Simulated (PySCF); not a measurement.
Delta-SCF ions had no search for a lower state. Excitations are Tamm–Dancoff values on a coarser integration grid. The basis has no diffuse functions, so Rydberg states are missing or too high.

# C4H5NO, SMILES `C/C(O)=C\C#N` (charge 0, multiplicity 1)

Level of theory: TPSSh-D3(BJ)/def2-TZVP // CAM-B3LYP-D3(BJ)/def2-TZVP (PySCF 2.14.0).

```
Quantity                                                            Value
-------------------------------------------  ----------------------------
HOMO                                                             -6.52 eV
dipole moment                                                      5.46 D
HOMO–LUMO gap                                                     5.34 eV
LUMO                                                             -1.18 eV
S1 excitation (TDA)                                               6.08 eV
S1 oscillator strength                                              0.002
brightest of the four lowest singlets (TDA)                       6.37 eV
T1 excitation (TDA)                                               3.73 eV
S1–T1 gap (TDA)                                                   2.35 eV
vertical ionisation energy (Delta-SCF)                            9.13 eV
total energy                                                 -285.5118 Ha
cost                                         very roughly 11 core-minutes
```

```xyz
11

C     -0.9557    -0.5715     0.4914
C     -0.1890     0.4424    -0.2814
O     -0.9080     1.4198    -0.8707
C      1.1383     0.4637    -0.4375
C      1.9786    -0.5178     0.1418
N      2.6678    -1.3090     0.6075
H     -0.2994    -1.3175     0.9297
H     -1.6706    -1.0774    -0.1618
H     -1.5153    -0.0853     1.2940
H     -1.8463     1.3049    -0.6924
H      1.5994     1.2477    -1.0207
```
